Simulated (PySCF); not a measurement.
Gas-phase reaction: 2 SiHF₂ + i-Si₄H₁₀ = 6 SiH₂ + 4 F

Energies from PySCF, thermal terms from the rigid-rotor harmonic-oscillator model, ideal gas at 1 bar. † marks an energy on the PBE0/def2-TZVP geometry and frequencies; other levels use their own. CCSD(T) freezes the core. 6-31G* has spherical d functions here. Open shells (unrestricted): SiHF₂ (multiplicity 2), F (multiplicity 2, electronic degeneracy 6); the rest are closed-shell singlets. Spin-orbit splitting is ignored; it lowers the true energy and changes the entropy of F. B3LYP is the form with VWN-RPA correlation. SiHF₂: computed as isolated molecules; such fragments, hydroxides, amides, oligomers or adducts are transient or little studied in the gas. CCSD(T) isn't extrapolated to the basis-set limit. The harmonic model lacks anharmonicity and excited electronic states, which grow with temperature; levels with a mode under 35 cm⁻¹ are left out. Internal rotation in i-Si₄H₁₀ is treated as a harmonic vibration of one conformer, which makes the entropy rough.

ΔH° and ΔS° at 298 K: B3LYP/6-31G* 2823 kJ, 933 J/K; B3LYP/def2-TZVP† 2863 kJ, 934 J/K; CCSD(T)/def2-SVP† 2678 kJ, 934 J/K; HF/6-31G* 2311 kJ, 941 J/K; M06-2X/def2-TZVP† 2949 kJ, 934 J/K; PBE/def2-SVP 2989 kJ, 931 J/K.

With the heat capacities included, give log10 K (1 bar) at 500, 600, 1600, 1800, 2500 K from B3LYP/6-31G*, B3LYP/def2-TZVP†, CCSD(T)/def2-SVP†, HF/6-31G*, M06-2X/def2-TZVP†, PBE/def2-SVP.


```csv
T (K),B3LYP/6-31G*,B3LYP/def2-TZVP†,CCSD(T)/def2-SVP†,HF/6-31G*,M06-2X/def2-TZVP†,PBE/def2-SVP
500,-246.1,-250.3,-230.9,-192.1,-259.2,-263.5
600,-197.0,-200.4,-184.2,-151.8,-207.9,-211.5
1600,-44.2,-45.4,-39.4,-26.7,-48.3,-49.8
1800,-34.1,-35.3,-29.9,-18.5,-37.8,-39.1
2500,-11.8,-12.6,-8.8,-0.4,-14.4,-15.5
```
